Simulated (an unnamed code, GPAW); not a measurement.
**MgZnTe2 (model structure): optical spectrum from first principles**

Wanted: where MgZnTe2 (model structure) starts to absorb, how strongly, and its refractive index. The cell was made here by substitution or stacking, whether or not such a phase is known. It was built so: 1 of the 2 Mg atoms of the cell replaced by Zn in the P6_3mc structure of MgTe. The cell is first relaxed with the unnamed code.

Program: GPAW 26.7.0. Level of theory: DFT, PBE, plane-wave PAW (GPAW data sets), scalar-relativistic, RPA, optical limit. Results are calculated unless marked as measured.

## 1. Set-up

Symmetry: P3m1, No. 156, trigonal system. The conventional cell has a = 4.381 Å, b = 4.381 Å, c = 7.105 Å, α = 90.00°, β = 90.00°, γ = 120.00°. Te has 3 Mg at 2.66 Å and 1 Zn at 2.74 Å nearest. Nearest to Te lie 3 Zn at 2.66 Å and 1 Mg at 2.74 Å. Nearest to Zn lie 4 Te at 2.66 to 2.74 Å. Nearest to Mg lie 4 Te at 2.66 to 2.74 Å. 1 of the 2 Mg atoms of the cell replaced by Zn in the P6_3mc structure of MgTe. Farther neighbours and most contacts between anions are not listed.

## 2. Relaxation

Spectra hang on bond lengths, so the cell is first brought to its minimum.

This step: DFT, PBE, plane-wave PAW, default files, scalar-relativistic, relaxation (unnamed code).

Contents of input.yaml:

```yaml
crystal:
  lattice:
    - [4.3814838713, 2.9e-09, 0.0]
    - [-2.1907419382, 3.7944763374, 0.0]
    - [0.0, 0.0, 7.10537097]
  atoms:
    - { symbol: Te, position: [0.6666666667, 0.3333333333, 0.885] }
    - { symbol: Te, position: [0.3333333333, 0.6666666667, 0.385] }
    - { symbol: Zn, position: [0.6666666667, 0.3333333333, 0.5] }
    - { symbol: Mg, position: [0.3333333333, 0.6666666667, 0.0] }
kpoints:
  mp_grid: { grid: [6, 6, 3] }
scf:
  occupations: { method: fermi_dirac, width: 0.05 }
hamiltonian:
  xc: pbe
output:
  forces: true
  stress: true
relax:
  f_tol: 0.02
  max_steps: 50
  cell: {}
```

The run is started by

```
> dft run input.yaml --threads 1 --pin off --max-ram 4096MiB --backend cpu --events-out ev --progress --plain --runs-dir out
```

Numbers of over 12 decimals in the logs are rounded to 6 here.

The log of the run:

```text
Engine: dft, x86_64-unknown-linux-gnu
Pseudopotentials: kind: paw
Pseudopotential: Te, paw, valence charge 16, recommended cutoff 420 eV (normal), Te.paw
Pseudopotential: Zn, paw, valence charge 12, recommended cutoff 420 eV (normal), Zn.paw
Pseudopotential: Mg, paw, valence charge 10, recommended cutoff 420 eV (normal), Mg.paw
Functional definition: PBE
  parameter kappa = 0.804
  parameter beta = 0.066725
  exchange = pbe_x(kappa = kappa, mu = beta*pi^2/3)
  correlation = pbe_c(beta = beta)
Crystal: 4 atoms, lattice volume = 118.130 Å³
Basis set: ecut = 420 eV, 2321 PW (Γ), exchange–correlation on 60×60×96 points (8 copies of the dense FFT grid, shifted against one another)
Bands: 33, of which v1, the nominal top of the filled ones, is band 27 counted from 1 (26 counted from 0)
Symmetry: 6 space group operations
Space group: P3m1 (ITA 156), of the structure as read, at distance tolerance 4.9e-5 Å
k-points: 17 of 108 (time reversal used)
Non-local potential: Te, projectors of the file, l = 0: 2, l = 1: 2, l = 2: 2, l = 3: 2
Non-local potential: Zn, projectors of the file, l = 0: 2, l = 1: 2, l = 2: 3, l = 3: 1
Non-local potential: Mg, projectors of the file, l = 0: 3, l = 1: 2, l = 2: 1
PAW form: soft (Blöchl's): semilocal exchange-correlation on the pseudo side does not see the compensation charge
PAW one-centre angular grid: Te, 590 points (default); XC on 64 Gauss nodes
PAW one-centre angular grid: Zn, 590 points (default); XC on 64 Gauss nodes
PAW one-centre angular grid: Mg, 110 points (default); XC on 64 Gauss nodes
Initial density: superposition of atomic densities (neutral atoms: chi_scale 0, normalization atom), corrected by the library's trained network
Initial wavefunctions: pseudopotential atomic-orbital guess
Functional: x = pbe(κ = 0.804, μ = 0.219515), c = pbe(β = 0.066725)
SCF iter   1: F=—  HF=-19205.192448 eV  |F-HF|=—  |Δ(HF+E_count)|=         —  Δρ=9.68e-4  dr2=3.62e-3  ethr=1.77e-3  ⟨swp⟩=7.7  Hψ=2648  notcnv=0
preconditioner: auto → Resta (q_TF=auto, 2.395 Å⁻¹)  ε∞=4.1  [insulator: Δε(μ)=1.427 eV  Ē_g=9.825 eV  σ=0.050 eV  W_gap=1.00  n_scr=22 (ndim 8)  ℏωp=17.4 eV  f_vac=0.093  D(μ)=0.00/eV (n_scr^D=0)  ε∞_Penn≈4.1]
SCF iter   2: F=—  HF=-19205.190391 eV  |F-HF|=—  |Δ(HF+E_count)|=   2.06e-3  Δρ=5.95e-4  dr2=1.42e-3  ethr=6.71e-6  ⟨swp⟩=2.0  Hψ=1146  notcnv=0  defer=2
SCF iter   3: F=—  HF=-19205.190098 eV  |F-HF|=—  |Δ(HF+E_count)|=   2.94e-4  Δρ=2.81e-4  dr2=1.65e-4  ethr=2.63e-6  ⟨swp⟩=3.0  Hψ=984  notcnv=0  defer=2
SCF iter   4: F=—  HF=-19205.190041 eV  |F-HF|=—  |Δ(HF+E_count)|=   5.69e-5  Δρ=1.75e-4  dr2=3.83e-5  ethr=3.05e-7  ⟨swp⟩=2.0  Hψ=928  notcnv=0  defer=2
SCF iter   5: F=—  HF=-19205.190071 eV  |F-HF|=—  |Δ(HF+E_count)|=   3.00e-5  Δρ=1.16e-4  dr2=1.67e-5  ethr=7.10e-8  ⟨swp⟩=2.4  Hψ=956  notcnv=0  defer=4
SCF iter   6: F=—  HF=-19205.190066 eV  |F-HF|=—  |Δ(HF+E_count)|=   5.01e-6  Δρ=2.52e-5  dr2=1.26e-6  ethr=3.10e-8  ⟨swp⟩=2.0  Hψ=728  notcnv=0  defer=4
SCF iter   7: F=—  HF=-19205.190066 eV  |F-HF|=—  |Δ(HF+E_count)|=   6.20e-7  Δρ=7.08e-6  dr2=1.05e-7  ethr=2.34e-9  ⟨swp⟩=2.0  Hψ=756  notcnv=0  defer=4
SCF iter   8: F=-19205.190066 eV  HF=-19205.190066 eV  |F-HF|=5.49e-9  |Δ(HF+E_count)|=   9.37e-8  Δρ=1.71e-6  dr2=6.21e-9  ethr=1.85e-10  ⟨swp⟩=5.0  Hψ=1991  notcnv=0
SCF 1 converged in 8 iterations: F = -19205.190066 eV  dr2 = 6.21e-9
  greatest PAW one-centre occupation: 1.000 electrons in one spin orbital (limit 2), on the Mg atom at site 3 (counted from 0), in its partial waves of l = 0
relax step   1: F+E_penalty+E_count = -19205.19006642 eV  Δ(F+E_penalty+E_count) = +0.000e0 eV  max|allowed force component| = 8.247e-1 eV/Å  Δτ_max = 0.0000 Å  P = +3.756 GPa  Ω = 118.130 Å³  (8 SCF iters, dr2 threshold 1.00e-7 eV, accepted)
Crystal: 4 atoms, lattice volume = 131.460 Å³
Basis set: ecut = 420 eV, 2551 PW (Γ), exchange–correlation on 60×60×96 points (8 copies of the dense FFT grid, shifted against one another)
Initial density: handed on by an earlier stage of this run
Initial wavefunctions: those handed on with the density
iter 1 solved again at ethr=1.46e-4 eV; its pass at ethr=3.10e-3 eV (dr2=7.89e-2 eV) is discarded
SCF iter   1: F=—  HF=-19205.299672 eV  |F-HF|=—  |Δ(HF+E_count)|=         —  Δρ=6.45e-3  dr2=7.81e-2  ethr=1.46e-4  ⟨swp⟩=1.1  Hψ=3476  notcnv=0
preconditioner: auto → Resta (q_TF=auto, 2.352 Å⁻¹)  ε∞=4.0  [insulator: Δε(μ)=1.103 eV  Ē_g=9.522 eV  σ=0.050 eV  W_gap=1.00  n_scr=34 (ndim 8)  ℏωp=16.5 eV  f_vac=0.139  D(μ)=0.00/eV (n_scr^D=0)  ε∞_Penn≈4.0]
SCF iter   2: F=—  HF=-19205.284196 eV  |F-HF|=—  |Δ(HF+E_count)|=   1.55e-2  Δρ=3.53e-3  dr2=2.32e-2  ethr=1.45e-4  ⟨swp⟩=2.2  Hψ=679  notcnv=0
SCF iter   3: F=—  HF=-19205.281493 eV  |F-HF|=—  |Δ(HF+E_count)|=   2.70e-3  Δρ=6.50e-4  dr2=1.14e-3  ethr=4.29e-5  ⟨swp⟩=2.5  Hψ=836  notcnv=0
SCF iter   4: F=—  HF=-19205.282088 eV  |F-HF|=—  |Δ(HF+E_count)|=   5.95e-4  Δρ=6.29e-4  dr2=3.58e-4  ethr=2.11e-6  ⟨swp⟩=2.0  Hψ=883  notcnv=0
SCF iter   5: F=—  HF=-19205.282048 eV  |F-HF|=—  |Δ(HF+E_count)|=   4.08e-5  Δρ=2.62e-4  dr2=8.00e-5  ethr=6.63e-7  ⟨swp⟩=2.5  Hψ=857  notcnv=0
SCF iter   6: F=—  HF=-19205.282077 eV  |F-HF|=—  |Δ(HF+E_count)|=   2.91e-5  Δρ=6.87e-5  dr2=1.03e-5  ethr=1.48e-7  ⟨swp⟩=2.0  Hψ=765  notcnv=0
SCF iter   7: F=—  HF=-19205.282100 eV  |F-HF|=—  |Δ(HF+E_count)|=   2.34e-5  Δρ=1.80e-5  dr2=7.90e-7  ethr=1.91e-8  ⟨swp⟩=2.0  Hψ=777  notcnv=0
SCF iter   8: F=-19205.282103 eV  HF=-19205.282103 eV  |F-HF|=1.87e-7  |Δ(HF+E_count)|=   2.63e-6  Δρ=5.44e-6  dr2=7.23e-8  ethr=7.41e-10  ⟨swp⟩=5.0  Hψ=2115  notcnv=0
SCF 2 converged in 8 iterations: F = -19205.282103 eV  dr2 = 7.23e-8
relax step   2: F+E_penalty+E_count = -19205.28210305 eV  Δ(F+E_penalty+E_count) = -9.204e-2 eV  max|allowed force component| = 7.400e-1 eV/Å  Δτ_max = 0.1948 Å  P = -0.768 GPa  Ω = 131.460 Å³  energy of the carried Pulay correction = -2.419e-3 eV  (8 SCF iters, dr2 threshold 4.00e-7 eV, accepted)
Crystal: 4 atoms, lattice volume = 130.221 Å³
iter 1 solved again at ethr=2.77e-5 eV; its pass at ethr=3.10e-3 eV (dr2=1.50e-2 eV) is discarded
SCF iter   1: F=—  HF=-19205.351908 eV  |F-HF|=—  |Δ(HF+E_count)|=         —  Δρ=3.64e-3  dr2=1.47e-2  ethr=2.77e-5  ⟨swp⟩=1.8  Hψ=3083  notcnv=0
preconditioner: auto → Resta (q_TF=auto, 2.356 Å⁻¹)  ε∞=4.1  [insulator: Δε(μ)=1.178 eV  Ē_g=9.492 eV  σ=0.050 eV  W_gap=1.00  n_scr=34 (ndim 8)  ℏωp=16.6 eV  f_vac=0.117  D(μ)=0.00/eV (n_scr^D=0)  ε∞_Penn≈4.1]
SCF iter   2: F=—  HF=-19205.348898 eV  |F-HF|=—  |Δ(HF+E_count)|=   3.01e-3  Δρ=1.89e-3  dr2=3.99e-3  ethr=2.72e-5  ⟨swp⟩=2.2  Hψ=955  notcnv=0
SCF iter   3: F=—  HF=-19205.348448 eV  |F-HF|=—  |Δ(HF+E_count)|=   4.50e-4  Δρ=7.32e-4  dr2=5.24e-4  ethr=7.39e-6  ⟨swp⟩=2.0  Hψ=747  notcnv=0
SCF iter   4: F=—  HF=-19205.348293 eV  |F-HF|=—  |Δ(HF+E_count)|=   1.55e-4  Δρ=2.73e-4  dr2=9.20e-5  ethr=9.70e-7  ⟨swp⟩=2.0  Hψ=749  notcnv=0
SCF iter   5: F=—  HF=-19205.348290 eV  |F-HF|=—  |Δ(HF+E_count)|=   2.70e-6  Δρ=8.21e-5  dr2=1.68e-5  ethr=1.70e-7  ⟨swp⟩=2.1  Hψ=689  notcnv=0
SCF iter   6: F=—  HF=-19205.348300 eV  |F-HF|=—  |Δ(HF+E_count)|=   9.70e-6  Δρ=1.97e-5  dr2=1.18e-6  ethr=3.12e-8  ⟨swp⟩=2.0  Hψ=780  notcnv=0
SCF iter   7: F=-19205.348302 eV  HF=-19205.348301 eV  |F-HF|=1.40e-7  |Δ(HF+E_count)|=   1.53e-6  Δρ=7.04e-6  dr2=8.22e-8  ethr=7.41e-10  ⟨swp⟩=5.0  Hψ=2119  notcnv=0
SCF 3 converged in 7 iterations: F = -19205.348302 eV  dr2 = 8.22e-8
relax step   3: F+E_penalty+E_count = -19205.34830155 eV  Δ(F+E_penalty+E_count) = -6.620e-2 eV  max|allowed force component| = 1.343e-1 eV/Å  Δτ_max = 0.1092 Å  P = -0.584 GPa  Ω = 130.221 Å³  energy of the carried Pulay correction = -2.205e-3 eV  (7 SCF iters, dr2 threshold 4.00e-7 eV, accepted)
[...]
relax step   4: F+E_penalty+E_count = -19205.35599612 eV  Δ(F+E_penalty+E_count) = -7.695e-3 eV  max|allowed force component| = 2.950e-2 eV/Å  Δτ_max = 0.0166 Å  P = -0.113 GPa  Ω = 128.425 Å³  energy of the carried Pulay correction = -1.891e-3 eV  (6 SCF iters, dr2 threshold 4.00e-7 eV, accepted)
[...]
relax step   5: F+E_penalty+E_count = -19205.35634302 eV  Δ(F+E_penalty+E_count) = -3.469e-4 eV  max|allowed force component| = 2.796e-3 eV/Å  Δτ_max = 0.0057 Å  P = -0.009 GPa  Ω = 128.040 Å³  energy of the carried Pulay correction = -1.823e-3 eV  (6 SCF iters, dr2 threshold 5.44e-8 eV, accepted)
Basis set: ecut = 420 eV, 2539 PW (Γ), exchange–correlation on 60×60×100 points (8 copies of the dense FFT grid, shifted against one another)
Initial wavefunctions: pseudopotential atomic-orbital guess (no wavefunctions were taken with the density)
iter 1 solved again at ethr=5.87e-7 eV; its pass at ethr=3.10e-3 eV (dr2=3.17e-4 eV) is discarded
SCF iter   1: F=—  HF=-19205.348625 eV  |F-HF|=—  |Δ(HF+E_count)|=         —  Δρ=4.74e-4  dr2=1.12e-5  ethr=5.87e-7  ⟨swp⟩=3.0  Hψ=4170  notcnv=0
preconditioner: auto → Resta (q_TF=auto, 2.363 Å⁻¹)  ε∞=4.1  [insulator: Δε(μ)=1.224 eV  Ē_g=9.558 eV  σ=0.050 eV  W_gap=1.00  n_scr=34 (ndim 8)  ℏωp=16.7 eV  f_vac=0.113  D(μ)=0.00/eV (n_scr^D=0)  ε∞_Penn≈4.1]
SCF iter   2: F=—  HF=-19205.355621 eV  |F-HF|=—  |Δ(HF+E_count)|=   7.00e-3  Δρ=2.50e-4  dr2=5.74e-6  ethr=2.08e-8  ⟨swp⟩=2.0  Hψ=792  notcnv=0
SCF iter   3: F=—  HF=-19205.357836 eV  |F-HF|=—  |Δ(HF+E_count)|=   2.22e-3  Δρ=7.60e-5  dr2=4.30e-7  ethr=1.06e-8  ⟨swp⟩=2.0  Hψ=776  notcnv=0
SCF iter   4: F=—  HF=-19205.358078 eV  |F-HF|=—  |Δ(HF+E_count)|=   2.42e-4  Δρ=1.38e-5  dr2=9.21e-8  ethr=7.97e-10  ⟨swp⟩=2.0  Hψ=782  notcnv=0
SCF iter   5: F=—  HF=-19205.358083 eV  |F-HF|=—  |Δ(HF+E_count)|=   4.56e-6  Δρ=4.02e-6  dr2=2.12e-8  ethr=1.70e-10  ⟨swp⟩=2.1  Hψ=768  notcnv=0
SCF iter   6: F=—  HF=-19205.358083 eV  |F-HF|=—  |Δ(HF+E_count)|=   3.78e-7  Δρ=1.69e-6  dr2=6.29e-9  ethr=3.92e-11  ⟨swp⟩=2.0  Hψ=689  notcnv=0
SCF iter   7: F=—  HF=-19205.358083 eV  |F-HF|=—  |Δ(HF+E_count)|=   5.63e-8  Δρ=4.21e-7  dr2=3.79e-10  ethr=1.17e-11  ⟨swp⟩=2.0  Hψ=782  notcnv=0
SCF iter   8: F=-19205.358083 eV  HF=-19205.358083 eV  |F-HF|=2.26e-10  |Δ(HF+E_count)|=  5.42e-10  Δρ=1.20e-7  dr2=1.51e-11  ethr=1.00e-12  ⟨swp⟩=3.6  Hψ=2339  notcnv=0
SCF 6 converged in 8 iterations: F = -19205.358083 eV  dr2 = 1.51e-11
relax step   6: F+E_penalty+E_count = -19205.35808327 eV  Δ(F+E_penalty+E_count) = -1.740e-3 eV  max|allowed force component| = 2.777e-3 eV/Å  Δτ_max = 0.0000 Å  P = -0.012 GPa  Ω = 128.040 Å³  stress off target by 2.86e-2 GPa  SCF on the basis re-selected at this cell (its energy is not comparable with the rows above)  (8 SCF iters)
basis re-selected at this cell: Δ(F+E_penalty+E_count) = -1.740e-3 eV, ΔP = -0.003 GPa vs the last step (what re-selecting the basis moved, of the pressure what is left beyond the Pulay correction that the steps carried, after the strain that the cell walked since its last selection, with what the two solves' SCF thresholds leave and, on support functions, any second-order correction that the steps lacked; it is no measure of the basis error at this ecutwfc). The dense FFT grid was sized anew with the basis: this SCF ran on 30×30×50 points, the steps before it on 30×30×48, so part of this shift can come from that change (see relax.cell in the input reference). [rest of the remark cut]
SCF converged after 8 iterations
Free energy (F): -19205.358083 eV
Harris-Foulkes:  -19205.358083 eV  (|F-HF|=2.26e-10)
Internal energy: -19205.358083 eV  (E = F + TS)
E sigma→0 (E₀):  -19205.358083 eV
Entropy (-TS):   -0.000000 eV (-0.000 meV/atom)
Fermi energy:    5.876530 eV
--- Per-component energies (eV) ---
  E_band       = -959.688179
  E_kinetic    = 566.811878
  E_local      = -6781.754529  (includes V_loc(G=0)·N_el)
  E_nonlocal   = 90.195849
  E_hartree    = 3324.898745
  E_xc         = -413.648393
  E_vxc        = -296.170905  (∫ρ·V_xc dr)
  E_paw        = -11447.050291  (= ΣΔE_a)
  E_vpaw       = -1188.567317  (= ΣTr[D̂ρ^β])
  E_aug_tail   = -0.000732  (compensation charges beyond the density's cutoff)
  E_ewald      = -4544.810611
  E_smearing   = -0.000000  (= −TS)
  E_closure    = 0.000000  (closes the sum)
  Σ components = -19205.358083   (vs F -19205.358083, Δ=0.00e0)
--- Forces (eV/Å), atoms counted from 1 ---
  atom   1  Te     0.00000000     0.00000000    -0.00035847
  atom   2  Te     0.00000000     0.00000000     0.00243374
  atom   3  Zn    -0.00000000    -0.00000000     0.00070054
  atom   4  Mg     0.00000000     0.00000000    -0.00277696
  max |Σ_I F_I| component: 1.14e-6 eV/Å
--- Stress (GPa, compression-positive) ---
       -0.003707       0.000000       0.000000
        0.000000      -0.003707      -0.000000
        0.000000      -0.000000      -0.028561
  P = ⅓ Tr σ = -0.0120 GPa (-0.120 kbar)
--- Relaxed structure (5 steps of the walk, 5 accepted, 1 SCFs on fresh bases) ---
  F+E_penalty+E_count = -19205.35808327 eV   max|allowed force component| = 2.777e-3 eV/Å   (the final SCF, on the basis selected at the relaxed cell)
  cell:  # Å, volume = 128.0404 Å³
    - [4.472881, 2.983200946893311e-9, 6.261530126975587e-18]
    - [-2.236441, 3.873629, 2.2918791086203303e-18]
    - [1.0154207037838346e-17, 1.0154207080568132e-17, 7.389951]
  atoms:
    - { symbol: Te, position: [0.666667, 0.333333, 0.868691] }
    - { symbol: Te, position: [0.333333, 0.666667, 0.389305] }
    - { symbol: Zn, position: [0.666667, 0.333333, 0.505659] }
    - { symbol: Mg, position: [0.333333, 0.666667, 0.00634516] }
```

Elapsed: 18 s, on 1 thread of Intel Xeon Platinum 8559C (Emerald Rapids), shared host; peak memory 0.44 GiB.

Step by step:

```
step  energy less that of the first step (eV)  largest force component (eV/Å)  pressure (GPa)  volume (Å³)
   1                                   0.0000                          0.8247            3.76       118.13
   2                                  -0.0920                          0.7400           -0.77       131.46
   3                                  -0.1582                          0.1343           -0.58       130.22
   4                                  -0.1659                          0.0295           -0.11       128.42
   5                                  -0.1663                          0.0028           -0.01       128.04
  6*                                  -0.1680                          0.0028           -0.01       128.04
```

Relaxation steps marked * repeat the geometry before them on a plane-wave basis chosen anew for their cell, so energy and pressure can jump there.

The run keeps the 6 symmetry operations that it works with, so distortions that break them were not tested.

| conventional cell, symmetrised | before | after | change |
| --- | --- | --- | --- |
| a (Å) | 4.381 | 4.473 | +2.1 % |
| b (Å) | 4.381 | 4.473 | +2.1 % |
| c (Å) | 7.105 | 7.390 | +4.0 % |
| volume (Å³/atom) | 29.53 | 32.01 | +8.4 % |

The atoms that moved most (Å, as changes of fractional coordinates times the final cell):

```
atom     dx     dy      dz  length
 Te1  0.000  0.000  -0.121   0.121
 Mg4  0.000  0.000   0.047   0.047
 Zn3  0.000  0.000   0.042   0.042
 Te2  0.000  0.000   0.032   0.032
```

Final coordinates:

```xyz
4
Lattice="4.4729 0.0000 0.0000 -2.2364 3.8736 0.0000 0.0000 0.0000 7.3900" Properties=species:S:1:pos:R:3 pbc="T T T"
Te    2.2364    1.2912    6.4196
Te    0.0000    2.5824    2.8769
Zn    2.2364    1.2912    3.7368
Mg    0.0000    2.5824    0.0469
```

The relaxation ends with a largest force component of 0.0028 eV/Å and a pressure of -0.01 GPa.

(Part 1 of 3 ends here.)

[Machine, clock and banner lines and Python warnings are left out of the logs.]

[Logs are printed without paths, hosts, clocks, repeated set-up lines and the standing remarks that a program may print on its own settings, such as how far it seeks lower states.]

[Hosts, paths, dates, database ids (printed as entryN), source tags and the programs' standing remarks are cut or masked in the printed files.]
